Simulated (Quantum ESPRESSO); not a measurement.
Field gradients of Cs2KInBr6 from a PBE PAW density (pw.x of a modified build of Quantum ESPRESSO, JTH datasets) with the all-electron reconstruction of Petrilli and co-workers. The input of pw.x:

```
&CONTROL
  calculation = 'scf'
  prefix = 'x'
  pseudo_dir = './pseudo'
  outdir = './out'
  tprnfor = .true.
/
&SYSTEM
  ibrav = 0
  nat = 10
  ntyp = 4
  ecutwfc = 40
  ecutrho = 160
  occupations = 'fixed'
  nbnd = 45
/
&ELECTRONS
  conv_thr = 1e-11
/
ATOMIC_SPECIES
K 39.098 K.GGA_PBE-JTH.UPF
Cs 132.905 Cs.GGA_PBE-JTH.UPF
In 114.818 In.GGA_PBE-JTH.UPF
Br 79.904 Br.GGA_PBE-JTH.UPF
CELL_PARAMETERS angstrom
    0.000000000000     5.886265000000     5.886265000000
    5.886265000000     0.000000000000     5.886265000000
    5.886265000000     5.886265000000     0.000000000000
ATOMIC_POSITIONS crystal
K      0.500000000000     0.500000000000     0.500000000000
Cs     0.750000000000     0.750000000000     0.750000000000
Cs     0.250000000000     0.250000000000     0.250000000000
In    -0.000000000000    -0.000000000000     0.000000000000
Br     0.769550000000     0.230450000000     0.230450000000
Br     0.230450000000     0.769550000000     0.769550000000
Br     0.230450000000     0.769550000000     0.230450000000
Br     0.769550000000     0.230450000000     0.769550000000
Br     0.230450000000     0.230450000000     0.769550000000
Br     0.769550000000     0.769550000000     0.230450000000
K_POINTS automatic
4 4 4 0 0 0
```
The geometry is a computed Materials Project entry, not a measured one. It is Cs2KInBr6 in Fm-3m; whether this form has been observed was not checked. Stability against distortions was not tested.

Vzz is the sum of three terms, each taken along its main axis: the smooth valence density, the ions (nucleus and frozen core) with the augmentation charges of all other spheres, and the all-electron minus smooth density in the atom's own sphere. The split hangs on the datasets.  Cores are frozen. Against all-electron runs on small test molecules, this scheme's |Vzz| missed by −5 % on Br.

```json
[
 {"site": "Br (atoms 5, 6, 7, 8, 9, 10)", "smooth valence density": "-0.114", "ions and other spheres": "0.182", "own sphere": "(withheld)", "Vzz (a.u.)": "(withheld)"}
]
```

Complete the blanks.


- Br (atoms 5, 6, 7, 8, 9, 10), own sphere: 2.566
- Br (atoms 5, 6, 7, 8, 9, 10), Vzz (a.u.): 2.634
